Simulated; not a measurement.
# BaNaLaWO6 (F-43m): converging the G0W0 gap

How do accuracy and time trade against each other in G0W0 on BaNaLaWO6 (F-43m)?

Program: an electronic-structure code. Level of theory: G0W0 on PBE, plane waves, PAW; PAW set soft_1. Results are calculated unless marked as measured.

This is a report of a sequence of runs, with most program output left out.

## (1) Starting point

Symmetry: F-43m, No. 216, cubic system. The conventional cell has a = 8.647 Å, b = 8.647 Å, c = 8.647 Å, α = 90.00°, β = 90.00°, γ = 90.00°. Nearest to Na lie 12 O at 3.07 Å. Nearest to Ba lie 12 O at 3.07 Å. Nearest to La lie 6 O at 2.38 Å. W has 6 O at 1.94 Å nearest. Nearest to O lie 1 W at 1.94 Å and 1 La at 2.38 Å and 2 Ba at 3.07 Å and 2 Na at 3.07 Å. Farther neighbours and most contacts between anions are not listed.

The cell is the Materials Project's (PBE, PBE+U or r2SCAN) relaxed one; the ions were relaxed with PBE or PBE+U in the database cell. Spin-orbit coupling is left out unless a step names it.

## (2) 145 empty bands, screening to 54 eV

Now the one-shot GW correction: screening in the RPA, then the self-energy of the levels asked for. This step takes PAW set soft_1 files.

Contents of input.yaml:

```yaml
crystal:
  lattice:
    - [0.0, 4.32373871, 4.32373871]
    - [4.32373871, 0.0, 4.32373871]
    - [4.32373871, 4.32373871, 0.0]
  atoms:
    - { symbol: Na, position: [0.75, 0.75, 0.75] }
    - { symbol: Ba, position: [0.25, 0.25, 0.25] }
    - { symbol: La, position: [0.0, 0.0, 0.0] }
    - { symbol: W, position: [0.5, 0.5, 0.5] }
    - { symbol: O, position: [0.7244845028, 0.2755154972, 0.2755154972] }
    - { symbol: O, position: [0.2755154972, 0.7244845028, 0.7244845028] }
    - { symbol: O, position: [0.7244845028, 0.7244845028, 0.2755154972] }
    - { symbol: O, position: [0.2755154972, 0.2755154972, 0.7244845028] }
    - { symbol: O, position: [0.2755154972, 0.7244845028, 0.2755154972] }
    - { symbol: O, position: [0.7244845028, 0.2755154972, 0.7244845028] }
kpoints:
  mp_grid: { grid: [4, 4, 4] }
hamiltonian:
  xc: pbe
  pseudopotentials: { kind: paw, paw: { folder: soft_1 } }
scf:
  occupations: { method: fixed }
gw:
  n_empty_bands: 145
  ecut_chi: 54
  qp_bands: [v3, c3]
  qp_kpoints: band_edges
  screening: { model: contour_deformation }
```

Started as:

```sh
$ dft run input.yaml --threads 2 --pin off --max-ram 92160MiB --backend cuda --events-out ev --progress --plain --runs-dir out --devices 1 --max-vram 13GiB
```

The job ended after 15 s (1 × NVIDIA H100 80GB HBM3 (shared by 6 runs) with 2 threads of AMD EPYC 7R13 (Zen 3), shared host; peak memory 1.3 GiB; 20 s of CPU time).

This step gave:

```yaml
bands_summed: 185
rpa_eps_infinity_on_this_mesh_eigenvalues: 4.409, 4.409, 4.409
plane_waves_in_the_screening_matrix: 137
q_points_in_the_mesh: 64
g0w0_gap_on_the_mesh: 3.815 eV
k_of_the_valence_top: 0, 0, 0
k_of_the_conduction_bottom: 0, -0.5, -0.5
starting_gap_on_the_mesh: 2.524 eV
z_at_the_valence_top: 0.7309
z_at_the_conduction_bottom: 0.7981
least_direct_g0w0_gap_on_the_computed_points: 3.845 eV
```

The gap on the mesh goes from 2.52 eV to 3.81 eV, a correction of +1.29 eV. Between the two edge states, bare exchange in place of the xc potential would open the gap by 10.02 eV, and correlation takes back 8.73 eV.

## (3) 412 empty bands, screening to 108 eV

Bands and screening cutoff are moved together, since each hides the error of the other.

input.yaml, as its differences from that of step 2:

```diff
@@ -24,4 +24,4 @@
 gw:
-  n_empty_bands: 145
-  ecut_chi: 54
+  n_empty_bands: 412
+  ecut_chi: 108
   qp_bands: [v3, c3]
```

The job ended after 36 s (1 × NVIDIA H100 80GB HBM3 (shared by 6 runs) with 2 threads; peak memory 1.7 GiB).

Numbers from this step:

```
bands summed                                 : 452
RPA ε∞ on this mesh (eigenvalues)            : 4.391, 4.391, 4.391
plane waves in the screening matrix          : 411
q-points in the mesh                         : 64
G0W0 gap on the mesh                         : 3.695 eV
k of the valence top                         : 0, 0, 0
k of the conduction bottom                   : 0, -0.5, -0.5
starting gap on the mesh                     : 2.524 eV
Z at the valence top                         : 0.7224
Z at the conduction bottom                   : 0.7928
least direct G0W0 gap on the computed points : 3.723 eV
```

Against the run with 4×4×4 mesh, 145 empty bands, screening to 54 eV, PAW set soft_1 files, the gap moves by −0.12 eV.

## (4) 886 empty bands, screening to 180 eV

input.yaml, as its differences from that of step 3:

```diff
@@ -24,4 +24,4 @@
 gw:
-  n_empty_bands: 412
-  ecut_chi: 108
+  n_empty_bands: 886
+  ecut_chi: 180.0
   qp_bands: [v3, c3]
```

Run time: 83 s. Hardware: 1 × NVIDIA H100 80GB HBM3 (shared by 6 runs) with 2 threads; peak memory 2.9 GiB; 2.4 min of CPU time.

Numbers from this step:

```yaml
bands_summed: 926
rpa_eps_infinity_on_this_mesh_eigenvalues: 4.374, 4.374, 4.374
plane_waves_in_the_screening_matrix: 893
g0w0_gap_on_the_mesh: 3.744 eV
k_of_the_valence_top: 0, 0, 0
k_of_the_conduction_bottom: 0, -0.5, -0.5
starting_gap_on_the_mesh: 2.524 eV
least_direct_g0w0_gap_on_the_computed_points: 3.771 eV
```

Against the run with 4×4×4 mesh, 412 empty bands, screening to 108 eV, PAW set soft_1 files, the gap moves by +0.05 eV.

## (5) Changing the k mesh: 2×2×2 mesh, 412 empty bands, screening to 108 eV, PAW set soft_1 files

Only the mesh changes. It samples the long-range screening, which converges on its own terms. Bands and cutoff differ from the step before, so it is read against an earlier run that matches them.

input.yaml, as its differences from that of step 4:

```diff
@@ -17,3 +17,3 @@
 kpoints:
-  mp_grid: { grid: [4, 4, 4] }
+  mp_grid: { grid: [2, 2, 2] }
 hamiltonian:
@@ -24,4 +24,4 @@
 gw:
-  n_empty_bands: 886
-  ecut_chi: 180.0
+  n_empty_bands: 412
+  ecut_chi: 108
   qp_bands: [v3, c3]
```

Run time: 8.9 s. Hardware: 1 × NVIDIA H100 80GB HBM3 (shared by 6 runs) with 2 threads; peak memory 1.3 GiB.

Numbers from this step:

| Quantity | Value |
| --- | --- |
| bands summed | 452 |
| RPA ε∞ on this mesh (eigenvalues) | 4.902, 4.902, 4.902 |
| plane waves in the screening matrix | 411 |
| G0W0 gap on the mesh | 3.637 eV |
| k of the valence top | 0, 0, 0 |
| k of the conduction bottom | 0, -0.5, -0.5 |
| starting gap on the mesh | 2.494 eV |
| least direct G0W0 gap on the computed points | 3.664 eV |

Against the run with 4×4×4 mesh, 412 empty bands, screening to 108 eV, PAW set soft_1 files, the gap moves by −0.06 eV, while the start moved by −0.03 eV.

## (6) Changing the frequency model: 4×4×4 mesh, 886 empty bands, screening to 180 eV, plasmon pole, PAW set soft_1 files

A plasmon pole stands in for the full frequency dependence of the screening; this run shows what that costs in accuracy. Bands and cutoff differ from the step before, so it is read against an earlier run that matches them.

input.yaml, as its differences from that of step 5:

```diff
@@ -17,3 +17,3 @@
 kpoints:
-  mp_grid: { grid: [2, 2, 2] }
+  mp_grid: { grid: [4, 4, 4] }
 hamiltonian:
@@ -24,6 +24,6 @@
 gw:
-  n_empty_bands: 412
-  ecut_chi: 108
+  n_empty_bands: 886
+  ecut_chi: 180.0
   qp_bands: [v3, c3]
   qp_kpoints: band_edges
-  screening: { model: contour_deformation }
+  screening: { model: godby_needs }
```

It took 1.7 min on 1 × NVIDIA H100 80GB HBM3 (shared by 6 runs) with 2 threads; peak memory 6.3 GiB; 2.9 min of CPU time.

This step gave:

* bands summed: 926
* plasmon-pole fit frequency: 26.12 eV
* RPA ε∞ on this mesh (eigenvalues): 4.374, 4.374, 4.374
* plane waves in the screening matrix: 893
* G0W0 gap on the mesh: 3.713 eV
* k of the valence top: 0, 0, 0
* k of the conduction bottom: 0, -0.5, -0.5
* starting gap on the mesh: 2.524 eV
* least direct G0W0 gap on the computed points: 3.742 eV

Against the run with 4×4×4 mesh, 886 empty bands, screening to 180 eV, PAW set soft_1 files, the gap moves by −0.03 eV.

## (7) Changing the files and raising the bands: 4×4×4 mesh, 1314 empty bands, screening to 234 eV, hard PAW files

Other atomic data (hard PAW) test the pseudisation: the cutoff goes from 420 to 930 eV and the valence electrons from 80 to 94, which opens shells that were frozen. Bands and screening cutoff change too, so the step is no clean test of the files.

This step: G0W0 on PBE, plane waves, PAW.

input.yaml, as its differences from that of step 6:

```diff
@@ -20,3 +20,3 @@
   xc: pbe
-  pseudopotentials: { kind: paw, paw: { folder: soft_1 } }
+  pseudopotentials: { kind: paw, source: dft }
 scf:
@@ -24,6 +24,6 @@
 gw:
-  n_empty_bands: 886
-  ecut_chi: 180.0
+  n_empty_bands: 1314
+  ecut_chi: 234.0
   qp_bands: [v3, c3]
   qp_kpoints: band_edges
-  screening: { model: godby_needs }
+  screening: { model: contour_deformation }
```

The job ended after 2.8 min (1 × NVIDIA H100 80GB HBM3 (shared by 6 runs) with 2 threads; peak memory 6.5 GiB; 4.2 min of CPU time).

This step gave:

```yaml
bands_summed: 1361
rpa_eps_infinity_on_this_mesh_eigenvalues: 4.372, 4.372, 4.372
plane_waves_in_the_screening_matrix: 1363
g0w0_gap_on_the_mesh: 3.803 eV
k_of_the_valence_top: 0, 0, 0
k_of_the_conduction_bottom: 0, -0.5, -0.5
starting_gap_on_the_mesh: 2.527 eV
least_direct_g0w0_gap_on_the_computed_points: 3.830 eV
```

Against the run with 4×4×4 mesh, 886 empty bands, screening to 180 eV, PAW set soft_1 files, the gap moves by +0.06 eV.

## (8) The runs together

Times are wall times on 1 × NVIDIA H100 80GB HBM3 (shared by 6 runs) with 2 threads of AMD EPYC 7R13 (Zen 3), shared host, good to a factor of about two.

| mesh | files | frequency | bands summed | cutoff (eV) | start (eV) | G0W0 (eV) | time | host memory (GiB) |
| --- | --- | --- | --- | --- | --- | --- | --- | --- |
| 4×4×4 | PAW set soft_1 | contour deformation | 185 | 54 | 2.524 | 3.815 | 15 s | 1.3 |
| 4×4×4 | PAW set soft_1 | contour deformation | 452 | 108 | 2.524 | 3.695 | 36 s | 1.7 |
| 4×4×4 | PAW set soft_1 | contour deformation | 926 | 180 | 2.524 | 3.744 | 83 s | 2.9 |
| 2×2×2 | PAW set soft_1 | contour deformation | 452 | 108 | 2.494 | 3.637 | 8.9 s | 1.3 |
| 4×4×4 | PAW set soft_1 | plasmon pole | 926 | 180 | 2.524 | 3.713 | 1.7 min | 6.3 |
| 4×4×4 | hard PAW | contour deformation | 1361 | 234 | 2.527 | 3.803 | 2.8 min | 6.5 |

How the two edges are built up, in eV (the quasiparticle level is the starting level plus Σx plus Σc less Vxc):

| run | edge | start | Σx | Σc | Vxc | Z | QP |
| --- | --- | --- | --- | --- | --- | --- | --- |
| 185 bands | valence top | 7.36 | -25.52 | 4.87 | -20.48 | 0.73 | 7.19 |
| 185 bands | conduction bottom | 9.88 | -12.44 | -3.86 | -17.43 | 0.80 | 11.01 |
| 452 bands | valence top | 7.36 | -25.52 | 4.63 | -20.48 | 0.72 | 6.95 |
| 452 bands | conduction bottom | 9.88 | -12.44 | -4.22 | -17.43 | 0.79 | 10.64 |
| 926 bands | valence top | 7.36 | -25.52 | 4.41 | -20.48 | 0.72 | 6.73 |
| 926 bands | conduction bottom | 9.88 | -12.44 | -4.39 | -17.43 | 0.79 | 10.48 |

## (9) Results

```yaml
185_bands_54_ev: 3.815 eV
452_bands_108_ev: 3.695 eV
926_bands_180_ev: 3.744 eV
mesh_and_start: 4×4×4, PBE
```

In words: From 185 to 926 bands the gap moves by −0.07 eV while the time grows 5.4-fold. Σc changes by −0.46 eV at the valence top and −0.53 eV at the conduction bottom, so the levels themselves move more than the gap between them. The gap turns back along the series, so no limit is drawn from it. On the 2×2×2 mesh in place of 4×4×4 the gap differs by −0.06 eV, of which −0.03 eV is already in the start. The plasmon-pole model gives −0.03 eV against contour deformation, 3 % of the correction, and saved no time in this program. With hard PAW files and 1361 bands the gap is 3.80 eV. Empty 4f levels lie among the conduction bands. Their place in the start is unsure; it enters the screening, and the edge itself where they lie low. The many-body steps are scalar-relativistic: spin-orbit coupling is not in them.

[Paths, hosts, dates, memory and timing lines, banners, echoed tables and standing remarks are left out of the program output.]

[Logs are printed without paths, hosts, clocks, repeated set-up lines and the standing remarks that a program may print on its own settings, such as how far it seeks lower states.]

[Runs of the session that timed out or met a known fault of the program may be left out.]

[Cells called generated may have been cut or substituted from an entry of the Crystallography Open Database or the Materials Project.]

[Hosts, paths, dates, database ids (printed as entryN), source tags and the programs' standing remarks are cut or masked in the printed files.]
